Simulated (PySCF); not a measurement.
Vertical excitations of a molecule C2H7GaO from TDA-B3LYP/def2-SVPD in PySCF 2.14.0, as energy in eV (oscillator strength): 5.32 (0.000), 6.27 (0.033), 6.65 (0.009), 6.77 (0.039), 6.98 (0.049), 7.12 (0.020), 7.68 (0.117), 7.72 (0.171), 7.90 (0.175), 7.94 (0.014). Lowest triplet (TDA): 5.01 eV. Coordinates come from a B3LYP-D3(BJ)/def2-SVP optimisation. Other conformers were not sampled.

### Question
Pick the molecule that these values belong to.
A. C[CH2][GaH][OH]
B. [CH3][Ga]([CH3])[OH]
C. CC[O][GaH2]
D. C[O][GaH][CH3]

### Answer
A, C[CH2][GaH][OH]
